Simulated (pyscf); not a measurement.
Cl–GeH(Cl)–Cl + water (H₂O) → HO–Ge(Cl)(Cl)–Cl + hydrogen (H₂), a four-centre exchange (singlet surface; Ge–H, H–O broken, Ge–O, H–H formed). Single points on ωB97X-D3(BJ)/def2-SVP structures (PySCF, gas phase). Energies in kcal/mol from the separated reactants.

Small-basis levels: PySCF, no dispersion term, spherical d functions. AM1 to PM7: differences of heats of formation from MOPAC. Cost: rough CPU time at the saddle relative to B3LYP/6-31G*+LANL2DZ, from one job on a shared machine.

```csv
level,barrier,reaction energy,cost
SVWN5/6-31G*+LANL2DZ,20.3,-10.6,1
B3LYP/STO-3G,?,-18.3,0.7
B3LYP/3-21G,12.0,-29.7,0.8
B3LYP/LANL2DZ,35.0,-5.2,0.7
PBE/def2-SVP,?,-5.4,2
AM1,37.7,-3.9,–
PM3,39.1,-33.8,–
ωB97M-D3(BJ)/def2-TZVP,?,-3.6,–
```

Q: Some entries are withheld; supply them.

A: 
- B3LYP/STO-3G, barrier: 29.9
- PBE/def2-SVP, barrier: 30.9
- ωB97M-D3(BJ)/def2-TZVP, barrier: 42.6

Against the last row the barrier runs from -30.6 (B3LYP/3-21G) to -3.5 kcal/mol (PM3). ωB97M-D3(BJ)/def2-TZVP has limits of its own. On the reactant side the descent ends in a complex (not fully relaxed), 5.7 kcal/mol under the separated species and 47.9 kcal/mol under the saddle at ωB97X-D3(BJ)/def2-TZVP. This is the saddle that the search found; another between the same sides may lie lower. In the def2 sets elements up to Kr have no core potential.
